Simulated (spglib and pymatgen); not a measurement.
Given:

```yaml
crystal:
  lattice:
    - [2.19637, 1.26807, 17.63394]
    - [-2.19637, 1.26807, 17.63394]
    - [0.00000, -2.53615, 17.63394]
  atoms:
    - { symbol: Sn, position: [0.00000, 0.00000, 0.00000] }
    - { symbol: Pb, position: [0.60023, 0.60023, 0.60023] }
    - { symbol: Pb, position: [0.39977, 0.39977, 0.39977] }
    - { symbol: Pb, position: [0.20002, 0.20002, 0.20002] }
    - { symbol: Pb, position: [0.79998, 0.79998, 0.79998] }
    - { symbol: Se, position: [0.69872, 0.69872, 0.69872] }
    - { symbol: Se, position: [0.30128, 0.30128, 0.30128] }
    - { symbol: Se, position: [0.50000, 0.50000, 0.50000] }
    - { symbol: Se, position: [0.09982, 0.09982, 0.09982] }
    - { symbol: Se, position: [0.90018, 0.90018, 0.90018] }
```

Problem. Find the space group, the conventional cell and the occupied Wyckoff positions.

Solution. Trigonal, point group -3m, Pearson symbol hR10; the primitive cell holds 10 atoms. Sites, in one of the equivalent choices of origin:

Space group R-3m, hexagonal axes (No. 166); a = b = 4.3927 Å, c = 52.9018 Å, α = β = 90.00°, γ = 120.00°

```json
[
 {"atom": "Sn", "site": "3a", "symmetry": "-3m", "x": "0.0000", "y": "0.0000", "z": "0.0000"},
 {"atom": "Pb", "site": "6c", "symmetry": "3m", "x": "0.0000", "y": "0.0000", "z": "0.3998"},
 {"atom": "Pb", "site": "6c", "symmetry": "3m", "x": "0.0000", "y": "0.0000", "z": "0.2000"},
 {"atom": "Se", "site": "6c", "symmetry": "3m", "x": "0.0000", "y": "0.0000", "z": "0.3013"},
 {"atom": "Se", "site": "3b", "symmetry": "-3m", "x": "0.0000", "y": "0.0000", "z": "0.5000"},
 {"atom": "Se", "site": "6c", "symmetry": "3m", "x": "0.0000", "y": "0.0000", "z": "0.0998"}
]
```

The structure is the DFT-relaxed one (GGA, GGA+U or r2SCAN) of Materials Project entry mp-1218958. Analysis: spglib and pymatgen, 0.01 Å.
